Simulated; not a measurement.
# Stack of 1T-ZrSSe under 2H-TaSTe, shifted by two thirds of the diagonal in a perpendicular field

What dipole does a perpendicular field induce in the stack of 1T-ZrSSe under 2H-TaSTe, shifted by two thirds of the diagonal? A positive field points along +c.

Calculated with an electronic-structure code; plane-wave DFT, PBE-D3(BJ), built-in PAW.

This is a report of a sequence of runs, with most program output left out.

## (1) Starting point

The cell holds 6 atoms: 1 Se, 1 Zr, 2 S, 1 Te and 1 Ta. Its edges and angles: a = 3.699 Å, b = 3.699 Å, c = 51.001 Å, α = 90.0°, β = 90.0°, γ = 120.0°. Regions: layer 1: 1T-ZrSSe, 3 atoms (1 Se, 1 Zr and 1 S); layer 2: 2H-TaSTe, 3 atoms (1 Te, 1 Ta and 1 S). Vacuum lies along c.

As a file:

```cif
data_structure
_symmetry_space_group_name_H-M 'P 1'
_symmetry_Int_Tables_number 1
_cell_length_a 3.6986
_cell_length_b 3.6986
_cell_length_c 51.0007
_cell_angle_alpha 90.000
_cell_angle_beta 90.000
_cell_angle_gamma 120.000
_cell_volume 604.21
loop_
_atom_site_label
_atom_site_type_symbol
_atom_site_fract_x
_atom_site_fract_y
_atom_site_fract_z
_atom_site_occupancy
Se1 Se 0.66667 0.33333 0.40196 1
Zr2 Zr 0.00000 0.00000 0.43675 1
S3 S 0.33333 0.66667 0.46670 1
Te4 Te 0.00000 0.00000 0.52847 1
Ta5 Ta 0.66667 0.33333 0.56830 1
S6 S 0.00000 0.00000 0.59804 1
```

## (2) Relaxation

The starting cell is a guess, so the in-plane lattice and the atoms are relaxed first, with the slab cut off from its images along the normal.

input.yaml

```yaml
crystal:
  lattice:
    - [3.69863, 0.0, 0.0]
    - [-1.849315, 3.2031075392, 0.0]
    - [0.0, 0.0, 51.0006718198]
  atoms:
    - { symbol: Se, position: [0.6666666667, 0.3333333333, 0.4019554894] }
    - { symbol: Zr, position: [0.0, 0.0, 0.4367526922] }
    - { symbol: S, position: [0.3333333333, 0.6666666667, 0.466704789] }
    - { symbol: Te, position: [0.0, 0.0, 0.5284686812] }
    - { symbol: Ta, position: [0.6666666667, 0.3333333333, 0.5682985501], spin: 1.0 }
    - { symbol: S, position: [0.0, 0.0, 0.5980445106] }
  periodic: [true, true, false]
magnetization:
  spin_polarized: true
kpoints:
  mp_grid: { grid: [12, 12, 1] }
hamiltonian:
  xc: pbe
  dispersion: d3bj
scf:
  occupations: { method: fermi_dirac, width: 0.05 }
  convergence: { dr2_threshold: 1.0e-09 }
relax:
  f_tol: 0.004
  max_steps: 90
  cell: {}
output:
  write_potential: true
  write_density: true
  volumetric_format: npy
```

Launch:

```bash
$ dft run input.yaml --threads 4 --pin off --max-ram 12288MiB --backend cpu --events-out ev --progress --plain --runs-dir out
```

Elapsed: 2.9 min, on 4 threads of AMD EPYC 9R14 (Zen 4), shared host; peak memory 1.6 GiB; 11 min of CPU time.

Relaxation path:

| step | energy less that of the first step (eV) | largest force component (eV/Å) | volume (Å³) |
| --- | --- | --- | --- |
| 1 | 0.0000 | 1.8238 | 604.21 |
| 2 | -0.4694 | 1.1053 | 586.53 |
| 3 | -0.6029 | 0.1878 | 564.39 |
| 4 | -0.6040 | 0.0683 | 564.31 |
| 5 | -0.6053 | 0.0313 | 564.32 |
| 6 | -0.6061 | 0.0109 | 564.18 |
| 7 | -0.6061 | 0.0036 | 564.22 |
| 8* | -0.6050 | 0.0036 | 564.22 |

Relaxation steps marked * repeat the geometry before them on a plane-wave basis chosen anew for their cell, so energy and pressure can jump there.

The run keeps the 6 symmetry operations that it works with, so distortions that break them were not tested.

| cell as run | before | after | change |
| --- | --- | --- | --- |
| a (Å) | 3.699 | 3.574 | -3.4 % |
| b (Å) | 3.699 | 3.574 | -3.4 % |

The atoms that moved most (Å, along periodic axes as changes of fractional coordinates times the final cell, across vacuum about the mean position):

| atom | dx | dy | dz | length |
| --- | --- | --- | --- | --- |
| S6 | 0.000 | 0.000 | -0.198 | 0.198 |
| Se1 | 0.000 | 0.000 | 0.150 | 0.150 |
| Zr2 | 0.000 | 0.000 | 0.071 | 0.071 |
| Ta5 | 0.000 | 0.000 | -0.070 | 0.070 |
| Te4 | 0.000 | 0.000 | 0.032 | 0.032 |
| S3 | 0.000 | 0.000 | 0.016 | 0.016 |

The relaxed structure:

```cif
data_structure
_symmetry_space_group_name_H-M 'P 1'
_symmetry_Int_Tables_number 1
_cell_length_a 3.5741
_cell_length_b 3.5741
_cell_length_c 51.0007
_cell_angle_alpha 90.000
_cell_angle_beta 90.000
_cell_angle_gamma 120.000
_cell_volume 564.22
loop_
_atom_site_label
_atom_site_type_symbol
_atom_site_fract_x
_atom_site_fract_y
_atom_site_fract_z
_atom_site_occupancy
Se1 Se 0.66667 0.33333 0.40489 1
Zr2 Zr 0.00000 0.00000 0.43814 1
S3 S 0.33333 0.66667 0.46702 1
Te4 Te 0.00000 0.00000 0.52910 1
Ta5 Ta 0.66667 0.33333 0.56692 1
S6 S 0.00000 0.00000 0.59415 1
```

This step gave:

```yaml
energy_at_zero_smearing: -28377.5422 eV
total_moment: 0.3554 μB
site_moments: 3.86e-5, 3.91e-4, 2.10e-4, 0.009820, 0.1477, 0.02558 μB
```

Site moment by atom:

| atom | site moment (μB) |
| --- | --- |
| Se1 | 0.000 |
| Zr2 | 0.000 |
| S3 | 0.000 |
| Te4 | 0.010 |
| Ta5 | 0.148 |
| S6 | 0.026 |

The lattice constant a goes from 3.699 to 3.574 Å.

## (3) Single point, field 0

A sawtooth potential applies the field, turning back in the middle of the vacuum. With the dipole correction the typed value is the field outside the slab. The induced dipole is small, so the SCF threshold is tight.

The cell differs from the one that the last finished run ended in (c 51.001 → 27.652 Å).

input.yaml

```yaml
crystal:
  lattice:
    - [3.574149645, 0.0, 0.0]
    - [-1.7870748225, 3.0953043895, 0.0]
    - [0.0, 0.0, 27.6524860714]
  atoms:
    - { symbol: Se, position: [0.6666666667, 0.3333333333, 0.325468024] }
    - { symbol: Zr, position: [0.0, 0.0, 0.3867849639] }
    - { symbol: S, position: [0.3333333333, 0.6666666667, 0.4400459468] }
    - { symbol: Te, position: [0.0, 0.0, 0.5545560114], spin: 0.01 }
    - { symbol: Ta, position: [0.6666666667, 0.3333333333, 0.6243071663], spin: 0.15 }
    - { symbol: S, position: [0.0, 0.0, 0.674531976], spin: 0.03 }
magnetization:
  spin_polarized: true
kpoints:
  mp_grid: { grid: [18, 18, 1] }
  band_path:
    path: [[0, 0, 0], [0.5, 0, 0], [0.33333333, 0.33333333, 0], [0, 0, 0]]
    npoints: 16
hamiltonian:
  xc: pbe
  dispersion: d3bj
scf:
  occupations: { method: fermi_dirac, width: 0.02585 }
  convergence: { dr2_threshold: 1.0e-10 }
efield:
  axis: 3
  dipole_correction: true
  ramp_position: 0.97
  ramp_width: 0.06
  amplitude: 0
output:
  dos: { projected: true, e_range: [-6, 5] }
  bader: true
  write_potential: true
  write_density: true
  volumetric_format: npy
  elf: true
```

Elapsed: 47 s, on 4 threads; peak memory 1.4 GiB.

This step gave:

- energy at zero smearing: -28377.5456 eV
- total moment: 0.4745 μB
- site moments: 4.82e-5, 6.03e-4, 3.17e-4, 0.01407, 0.1985, 0.03244 μB
- work function, upper face: 5.440 eV
- work function, lower face: 5.317 eV
- dipole along the normal: -0.007488 e·Å
- step between the vacuum levels: 0.1225 eV

Running mean over a fixed 2.7 Å (it still follows the layers) of the planar mean; the ramp of the sawtooth is left out. Electron's electrostatic potential energy less the Fermi level against z:

z (Å), electron's electrostatic potential energy less the Fermi level (eV) and a bar from the least value:
```
        4       5.32 ##############################
        5       5.32 ##############################
        6       5.28 ##############################
        7       4.48 ############################
        8       1.52 ######################
        9      -2.68 #############
       10      -7.78 ##
       11      -8.84 
       12      -5.56 #######
       13      -0.42 ##################
       14       1.17 #####################
       15      -0.67 #################
       16      -4.90 ########
       17      -7.92 ##
       18      -8.06 ##
       19      -2.30 ##############
       20       2.52 ########################
       21       5.22 ##############################
       22       5.43 ##############################
       23       5.44 ##############################
       24       5.44 ##############################
```

The density of states has structure finer than the step of the table below, so its rows give means over 0.25 eV, whole bins alone (the curve runs from -6 to 1.99 eV). Peaks (eV: height): total -4.460: 7.64, -4.020: 11.7, -3.770: 14.1, -3.240: 16.7, -3.020: 22.8, -2.030: 12.2, -1.400: 10.6; up -4.040: 8.22, -3.820: 7.48, -3.770: 7.17, -3.240: 10.1, -3.110: 7.06, -3.020: 10.8, -2.940: 7.26; down -4.020: 5.53, -3.770: 6.91, -3.270: 7.97, -3.020: 12.0, -2.940: 7.14, -2.030: 5.21, -1.340: 5.32.

Density of states against energy, zero at the Fermi level; means over each step; values in states/eV a cell:

| energy (eV) | total | up | down |
| --- | --- | --- | --- |
| -5.75 | 0.217 | 0.209 | 0.00774 |
| -5.50 | 1.34 | 0.778 | 0.560 |
| -5.25 | 2.42 | 1.29 | 1.13 |
| -5.00 | 4.11 | 2.10 | 2.02 |
| -4.75 | 3.57 | 1.56 | 2.01 |
| -4.50 | 5.13 | 2.72 | 2.41 |
| -4.25 | 4.03 | 2.01 | 2.02 |
| -4.00 | 6.53 | 3.30 | 3.22 |
| -3.75 | 8.10 | 4.07 | 4.04 |
| -3.50 | 2.58 | 1.26 | 1.32 |
| -3.25 | 10.3 | 5.67 | 4.67 |
| -3.00 | 11.5 | 5.56 | 5.93 |
| -2.75 | 3.50 | 1.63 | 1.87 |
| -2.50 | 2.29 | 1.14 | 1.15 |
| -2.25 | 2.89 | 1.47 | 1.42 |
| -2.00 | 5.29 | 2.68 | 2.61 |
| -1.75 | 3.59 | 1.87 | 1.72 |
| -1.50 | 5.76 | 3.24 | 2.52 |
| -1.25 | 7.20 | 3.41 | 3.79 |
| -1.00 | 3.96 | 1.98 | 1.98 |
| -0.75 | 2.23 | 0.951 | 1.28 |
| -0.50 | 1.09 | 0.675 | 0.414 |
| -0.25 | 2.30 | 1.81 | 0.487 |
| 0.00 | 3.10 | 1.25 | 1.85 |
| 0.25 | 2.41 | 0.741 | 1.67 |
| 0.50 | 1.68 | 0.771 | 0.906 |
| 0.75 | 1.77 | 0.872 | 0.895 |
| 1.00 | 2.48 | 1.17 | 1.31 |
| 1.25 | 1.45 | 0.699 | 0.753 |
| 1.50 | 1.58 | 0.899 | 0.679 |
| 1.75 | 2.71 | 1.53 | 1.18 |

Projected DOS per atom over height of the atomic layer and energy from the Fermi level. Layers: Se Zr S Te Ta S from below.

Values in states/eV, 22 rows by 6 columns, each cell a mean:
```
0.30 1.32 0.22 0.13 0.63 0.03
0.19 0.89 0.15 0.02 0.15 0.01
0.23 1.55 0.19 0.01 0.13 0.05
0.17 0.95 0.17 0.01 0.28 0.11
0.13 0.72 0.14 0.07 0.72 0.16
0.05 0.30 0.06 0.27 1.86 0.40
0.17 0.05 0.08 0.16 0.90 0.26
0.35 0.13 0.15 0.67 0.69 0.10
1.01 0.30 0.50 1.67 0.95 0.46
1.39 0.36 0.74 2.12 0.89 0.87
1.74 0.38 0.81 0.56 0.27 0.18
1.43 0.38 0.74 0.61 0.29 0.19
0.86 0.38 0.42 0.53 0.23 0.15
1.17 1.60 2.46 0.72 0.72 1.35
1.08 1.05 1.74 0.57 1.14 2.50
0.88 0.67 1.02 0.67 0.71 1.42
1.30 0.94 1.51 0.73 0.64 1.13
0.38 0.58 0.99 0.94 0.80 1.13
0.29 0.57 0.95 0.49 0.59 0.78
0.19 0.33 0.46 0.62 0.77 1.10
0.01 0.02 0.04 0.41 0.40 0.56
0.00 0.00 0.00 0.04 0.04 0.05
```
Columns: height of the atomic layer (Å) from 9 to 18.7 (not evenly spaced); rows upwards: energy from the Fermi level (eV) from -5.96 to 1.96.

Projected DOS per atom, spin up over height of the atomic layer and energy from the Fermi level. Layers: Se Zr S Te Ta S from below.

Ten even steps from '_' (0.00 states/eV) to '@' (1.38 states/eV), each cell a mean:
```
..==____::__
__--________
__++________
__--________
__::____..__
__..____++..
________++..
..____..::__
--....++--..
++..::%%----
**..::::..__
++..::::..__
--......____
==++%%::..--
----**::==@@
--::--::::==
==--++::::==
..::----::==
..::--....::
__....::--==
______....::
____________
```
Columns: height of the atomic layer (Å) from 9 to 18.7 (not evenly spaced); rows upwards: energy from the Fermi level (eV) from -5.96 to 1.96.

Projected DOS per atom, spin down over height of the atomic layer and energy from the Fermi level. Layers: Se Zr S Te Ta S from below.

Ten even steps from '_' (0.00 states/eV) to '@' (1.23 states/eV), each cell a mean:
```
..++____..__
__--________
__**________
__--____..__
__::____==__
__..__..%%..
________..__
..____----__
==..::##--::
++..::%%----
##..--::____
++..::::..__
--....::____
==**@@::--##
====**::--@@
--::==----**
++--**::::==
..::==----==
..::--::::--
__....::::==
______......
____________
```
Columns: height of the atomic layer (Å) from 9 to 18.7 (not evenly spaced); rows upwards: energy from the Fermi level (eV) from -5.96 to 1.96.

Deep bands are left out, so band numbers here count from the lowest band kept and differ from the log's. The electronic bands at the labelled points (eV, zero at the Fermi level; # counts the bands kept):

| point | up #11 | up #12 | up #13 | up #14 | down #11 | down #12 | down #13 | down #14 |
| --- | --- | --- | --- | --- | --- | --- | --- | --- |
| Γ | -0.13 | -0.13 | 0.96 | 1.05 | -0.13 | -0.13 | 1.05 | 1.05 |
| halfway | -1.10 | -0.97 | -0.12 | 0.52 | -1.10 | -0.85 | 0.15 | 0.53 |
| M | -1.20 | -0.85 | -0.50 | -0.03 | -1.20 | -0.79 | -0.21 | -0.03 |
| halfway | -2.02 | -1.41 | -0.06 | 0.91 | -2.02 | -1.36 | 0.22 | 0.91 |
| K | -2.52 | -1.48 | 0.14 | 1.38 | -2.52 | -1.42 | 0.45 | 1.70 |
| halfway | -1.34 | -1.10 | -0.10 | 1.15 | -1.34 | -1.02 | 0.16 | 1.15 |
| Γ | -0.13 | -0.13 | 0.96 | 1.05 | -0.13 | -0.13 | 1.05 | 1.05 |

Site moment by atom:

| atom | site moment (μB) |
| --- | --- |
| Se1 | 0.000 |
| Zr2 | 0.001 |
| S3 | 0.000 |
| Te4 | 0.014 |
| Ta5 | 0.199 |
| S6 | 0.032 |

Spin density in the ca plane at fractional y = 1.000, with atoms of Zr and Te and S within 0.2 Å of it.

Ten even steps from '0' (-0.25 × 1e-2 e/Å³) to '9' (4.19 × 1e-2 e/Å³), each cell a mean:
```
00000000000000000000000000000000000000000000
00000000000000000000000000000000000011101122
00000000000000000000000000000000000011111355
00000000000000000000000000000000000000001488
00000000000000000000000000000000000000001489
00000000000000000000000000000000000000001367
00000000000000000000000000000000000011111233
00000000000000000000000000000000000000000111
00000000000000000000000000000000000000000000
```
Columns run along c (16.0 Å, from fractional 0.07 to 0.65 of the cell), rows up along a (3.6 Å). Atoms in or near the plane, at fractional coordinates: Zr at (0.39, 0.00), Te at (0.55, 0.00).

Electrostatic potential energy in the ca plane at fractional y = 1.000, with atoms of Zr and Te and S within 0.2 Å of it. With pseudopotentials it is smooth inside the atoms' cores, unlike the true potential.

Ten even steps from '0' (-38 eV) to '9' (7 eV), each cell a mean:
```
99985000037899998589975898610027999999999999
99987410268999998646647888853368999999999999
99888766788899999876678877888899999999999999
98788888888889999998888766789999999999999999
98778888888889999999998765789999999999999999
98888877888899999988888777788999999999999999
99988643578999999854468888876689999999999999
99986200047999998569856888730038999999999999
99985000027899997599985898502217999999999999
```
Columns run along c (16.0 Å, from fractional 0.30 to 0.88 of the cell; values clipped at the 3rd and 97th percentile), rows up along a (3.6 Å). Atoms in or near the plane, at fractional coordinates: Zr at (0.39, 0.00), Te at (0.55, 0.00), S at (0.67, 0.00).

Valence density in the ca plane at fractional y = 1.000, with atoms of Zr and Te and S within 0.2 Å of it. It is the smooth field of the valence electrons, not physical close to the nuclei.

Ten steps, logarithmic in the rise over the least value, from '0' (0 e/Å³) to '9' (14 e/Å³), each cell a mean:
```
00000000011357764210001247996321234444310000
00000000111245653111000124654321234443210000
00000001122222222221100112332222222322100000
00000001222211112222100001111122222110000000
00000001233211112222100001111122221110000000
00000001222221122222100011222222222211000000
00000000112234432211000123443221223332100000
00000000011256764110001236875321234444210000
00000000001367675200001248997421234334310000
```
Columns run along c (16.0 Å, from fractional 0.21 to 0.79 of the cell), rows up along a (3.6 Å). Atoms in or near the plane, at fractional coordinates: Zr at (0.39, 0.00), Te at (0.55, 0.00), S at (0.67, 0.00).

The work function of the upper face is 5.44 eV.

## (4) Atoms held, field 0.1 V/Å

Changes to input.yaml since step 3:

```diff
@@ -28,8 +28,6 @@
   dipole_correction: true
-  ramp_position: 0.97
-  ramp_width: 0.06
-  amplitude: 0
+  ramp_position: 0.9548
+  ramp_width: 0.085
+  amplitude: 0.1
 output:
-  dos: { projected: true, e_range: [-6, 5] }
-  bader: true
   write_potential: true
@@ -37,2 +35 @@
   volumetric_format: npy
-  elf: true
```

The job ended after 36 s (4 threads; peak memory 1.4 GiB).

The dipole is 0.0633 e·Å, 0.0708 e·Å from its value without field.

## (5) Atoms held, field -0.1 V/Å

Changes to input.yaml since step 4:

```diff
@@ -30,3 +30,3 @@
   ramp_width: 0.085
-  amplitude: 0.1
+  amplitude: -0.1
 output:
```

Elapsed: 35 s, on 4 threads; peak memory 1.4 GiB.

The dipole is -0.0783 e·Å, -0.0708 e·Å from its value without field.

## (6) Single point, field 0.5 V/Å

Changes to input.yaml since step 5:

```diff
@@ -28,5 +28,5 @@
   dipole_correction: true
-  ramp_position: 0.9548
-  ramp_width: 0.085
-  amplitude: -0.1
+  ramp_position: 0.8957
+  ramp_width: 0.2031
+  amplitude: 0.5
 output:
```

Run time: 37 s. Hardware: 4 threads; peak memory 1.4 GiB.

The dipole is 0.347 e·Å, 0.354 e·Å from its value without field.

## (7) Single point, field -0.3 V/Å

Changes to input.yaml since step 6:

```diff
@@ -28,6 +28,8 @@
   dipole_correction: true
-  ramp_position: 0.8957
-  ramp_width: 0.2031
-  amplitude: 0.5
+  ramp_position: 0.9522
+  ramp_width: 0.0902
+  amplitude: -0.3
 output:
+  dos: { projected: true, e_range: [-6, 5] }
+  bader: true
   write_potential: true
@@ -35 +37,2 @@
   volumetric_format: npy
+  elf: true
```

It took 49 s on 4 threads; peak memory 1.4 GiB.

The dipole is -0.220 e·Å, -0.212 e·Å from its value without field.

## (8) Response, atoms held

This step: plane-wave DFT, PBE-D3(BJ), built-in PAW; response to a field along the normal, atoms held.

The dipoles give the slope, and the difference of two potentials shows where the field is screened.

This step gave:

```
equivalent conductor thickness p/(ε₀AE) : 11.59 Å
distance between the outer atoms        : 9.652 Å
```

Dipole of the cell against applied field:

| applied field (V/Å) | dipole of the cell (e·Å) |
| --- | --- |
| -0.300 | -0.220 |
| -0.100 | -0.0783 |
| 0.000 | -0.00749 |
| 0.100 | 0.0633 |
| 0.500 | 0.347 |

Table of total moment by applied field:

| applied field (V/Å) | total moment (μB) |
| --- | --- |
| -0.300 | 0.455 |
| -0.100 | 0.468 |
| 0.000 | 0.474 |
| 0.100 | 0.481 |
| 0.500 | 0.506 |

Local field over the applied field, running mean. From the potentials at -0.1 and 0.1 V/Å; running mean over 2.5 Å. Table of local field over applied field by z:

| z (Å) | local field over applied field |
| --- | --- |
| 4.5 | 0.999 |
| 5.0 | 0.996 |
| 5.5 | 0.989 |
| 6.0 | 0.969 |
| 6.5 | 0.917 |
| 7.0 | 0.809 |
| 7.5 | 0.649 |
| 8.0 | 0.472 |
| 8.5 | 0.297 |
| 9.0 | 0.148 |
| 9.5 | 0.0637 |
| 10.0 | 0.0362 |
| 10.5 | 0.0257 |
| 11.0 | 0.0217 |
| 11.5 | 0.0232 |
| 12.0 | 0.0199 |
| 12.5 | 0.0165 |
| 13.0 | 0.0159 |
| 13.5 | 0.0168 |
| 14.0 | 0.0161 |
| 14.5 | 0.0111 |
| 15.0 | 0.00117 |
| 15.5 | -0.00559 |
| 16.0 | -0.00172 |
| 16.5 | 0.00881 |
| 17.0 | 0.0139 |
| 17.5 | 0.0310 |
| 18.0 | 0.0687 |
| 18.5 | 0.151 |
| 19.0 | 0.286 |
| 19.5 | 0.460 |
| 20.0 | 0.639 |
| 20.5 | 0.800 |
| 21.0 | 0.913 |
| 21.5 | 0.968 |
| 22.0 | 0.989 |
| 22.5 | 0.997 |
| 23.0 | 0.999 |
| 23.5 | 1.000 |

Electrons, planar mean, per unit field. The induced electron density by z:

| z (Å) | induced electron density (e/Å³ per V/Å) |
| --- | --- |
| 5 | 1.5e-5 |
| 6 | 1.4e-4 |
| 7 | 0.00109 |
| 8 | 0.00367 |
| 9 | 5.9e-4 |
| 10 | -2.9e-4 |
| 11 | 3.9e-5 |
| 12 | 1.6e-4 |
| 13 | -2.4e-4 |
| 14 | 2.2e-4 |
| 15 | -2.1e-5 |
| 16 | 1.7e-4 |
| 17 | -4.4e-4 |
| 18 | 8.9e-5 |
| 19 | -0.00176 |
| 20 | -0.00264 |
| 21 | -4.2e-4 |
| 22 | -4.4e-5 |
| 23 | -3.7e-6 |

By hand: between -0.1 and 0.1 V/Å the dipole changes by 0.1417 e·Å, a slope of 0.7083 e·Å²/V. A perfect conductor of thickness t has p = ε₀AEt, so t = 180.95 × 0.7083 / 11.063 = 11.59 Å (e/ε₀ = 180.95 V·Å, A in Å²).

The induced dipole is that of a conductor 11.59 Å thick.

[end of part 1 of 2]

[Logs are printed without paths, hosts, clocks, repeated set-up lines and the standing remarks that a program may print on its own settings, such as how far it seeks lower states.]

[Hosts, paths, dates, database ids (printed as entryN), source tags and the programs' standing remarks are cut or masked in the printed files.]

[Maps of the electrostatic potential energy from the program leave out the sawtooth potential of an applied field or a dipole correction, so their vacuum need not be flat; planar profiles and work functions include it.]

[The density of states shown here was stored with 400 of the rows of the run's finer table, so its peaks can read low, often by over a quarter, or be missed, and its means over a window can be off by a tenth or more.]
